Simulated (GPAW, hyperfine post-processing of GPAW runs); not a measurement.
# Reading the 19F spectrum of CdCuF4

Calculated values: DFT, revPBE+U, plane-wave PAW, GPAW setups, collinear spin, scalar-relativistic (GPAW), contact and point-dipole shifts scaled to 340 K with Θ = 0 K (a pure Curie law); spin-only moments, above the ordering temperature.

```cif
data_structure
_symmetry_space_group_name_H-M 'P 1'
_symmetry_Int_Tables_number 1
_cell_length_a 6.3890
_cell_length_b 6.3890
_cell_length_c 6.3890
_cell_angle_alpha 130.714
_cell_angle_beta 130.714
_cell_angle_gamma 72.269
_cell_volume 146.48
loop_
_atom_site_label
_atom_site_type_symbol
_atom_site_fract_x
_atom_site_fract_y
_atom_site_fract_z
_atom_site_occupancy
Cd1 Cd 0.75000 0.75000 0.00000 1
Cd2 Cd 0.25000 0.25000 0.00000 1
Cu3 Cu 0.00000 0.50000 0.50000 1
Cu4 Cu 0.50000 0.00000 0.50000 1
F5 F 0.55610 0.05610 0.86620 1
F6 F 0.05610 0.18990 0.50000 1
F7 F 0.18990 0.68990 0.13380 1
F8 F 0.68990 0.55610 0.50000 1
F9 F 0.94390 0.81010 0.50000 1
F10 F 0.44390 0.94390 0.13380 1
F11 F 0.31010 0.44390 0.50000 1
F12 F 0.81010 0.31010 0.86620 1
```

19F MAS at 11.7 T (468.9 MHz), 20 kHz, 340 K; contact and dipolar shift alone, no orbital or quadrupolar part; lines under 1.5 % of the strongest are left out. NMR lines, with heights relative to the strongest:

| position (ppm) | intensity |
| --- | --- |
| 4143.9 | 3.3 |
| 4186.6 | 10 |
| 4229.2 | 29 |
| 4271.9 | 59 |
| 4314.5 | 84 |
| 4357.2 | 100 |
| 4399.8 | 97 |
| 4442.5 | 88 |
| 4485.1 | 66 |
| 4527.8 | 56 |
| 4570.5 | 45 |
| 4613.1 | 43 |
| 4655.8 | 54 |
| 4698.4 | 37 |
| 4741.1 | 36 |
| 4783.7 | 34 |
| 4826.4 | 45 |
| 4869.0 | 42 |
| 4911.7 | 30 |
| 4954.3 | 16 |
| 4997.0 | 7.4 |
| 5039.6 | 2.9 |

Q: Find the isotropic shifts among the lines and assign them to the F sites.

Sidebands are spaced by 43 ppm (the spinning rate over the resonance of 468.9 MHz). An isotropic line need not be the tallest: it is the area-weighted centre of its own family of sidebands, and the one that stays put when the rate is changed. Isotropic shifts: 4528 ppm for atom 5 and the 7 atoms equivalent to it (bonded to 2 Cu at 1.90 to 2.72 Å), reduced anisotropy 453 ppm.

Measured cost of this study's runs, whether or not they are used above (GPAW, SCF, CdCuF4, 12 atoms, k-mesh 5×5×5), all on 4 MPI ranks of Arm Neoverse V1, shared host:

| level | cutoff | runs | wall time |
| --- | --- | --- | --- |
| revPBE+U, spin-polarised | 500 eV | 4 | 3.2 to 4.5 min each |
| revPBE, spin-polarised | 500 eV | 1 | 2.9 min |
| LDA+U, spin-polarised | 500 eV | 1 | 2.5 min |
| revPBE+U, spin-polarised | 650 eV | 1 | 4.3 min |

[Logs are printed without paths, hosts, clocks, repeated set-up lines and the standing remarks that a program may print on its own settings, such as how far it seeks lower states.]

[Hosts, paths, dates, database ids (printed as entryN), source tags and the programs' standing remarks are cut or masked in the printed files.]
